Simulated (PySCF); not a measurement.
Gas-phase reaction: 3 GeCl₂ + 2 CCl₄ ⇌ 3 GeCl₄ + 2 CCl

Computed with PySCF and rigid-rotor harmonic-oscillator thermochemistry at 1 bar. † marks an energy on the PBE0/def2-TZVP geometry and frequencies; other levels use their own. MP2 freezes the core. 6-31G* has spherical d functions here. Open shells (unrestricted): CCl (multiplicity 2); the rest are closed-shell singlets. Spin-orbit splitting is ignored; it lowers the true energy and changes the entropy of CCl. B3LYP is the form with VWN-RPA correlation. Ge: all electrons, no relativistic terms. MP2 isn't extrapolated to the basis-set limit.

| level | ΔH°(298 K), kJ |
|---|---|
| B3LYP/6-31G* | 128 |
| HF/def2-TZVP† | -264 |
| M06-2X/def2-TZVP† | … |
| MP2/def2-TZVPP† | … |
| PBE0/def2-SVP† | 65 |
| PBE0/def2-TZVP | 51 |
| r2SCAN/def2-TZVP† | … |

Question: Some entries are withheld; supply them.

Answer: 
- M06-2X/def2-TZVP†, ΔH°(298 K), kJ: -23
- MP2/def2-TZVPP†, ΔH°(298 K), kJ: -5
- r2SCAN/def2-TZVP†, ΔH°(298 K), kJ: 7
